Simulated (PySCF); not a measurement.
Gas-phase reaction: 2 SnHCl3 = 2 SnCl3 + H2

Computed with PySCF and rigid-rotor harmonic-oscillator thermochemistry at 1 bar. † marks an energy on the PBE0/def2-TZVP geometry and frequencies. MP2 freezes the core. Open shells (unrestricted): SnCl3 (multiplicity 2); the rest are closed-shell singlets. Sn: scalar-relativistic def2 core potential, no spin-orbit coupling. SnHCl3, SnCl3: computed as isolated molecules; such fragments, hydroxides, amides, oligomers or adducts are transient or little studied in the gas. MP2 isn't extrapolated to the basis-set limit.

MP2/def2-SVP† gives ΔH°(298 K) = 165 kJ.

Problem. What do PBE/def2-TZVP†, MP2/def2-TZVPP†, BLYP/def2-TZVP† give?

Solution. PBE/def2-TZVP†: 104 kJ; MP2/def2-TZVPP†: 166 kJ; BLYP/def2-TZVP†: 73 kJ. For scale, ΔH°(298 K) is 165 kJ at this level, 152 kJ at ωB97M-V/def2-TZVP†, and runs from -61 to 168 kJ over the 17 levels computed.
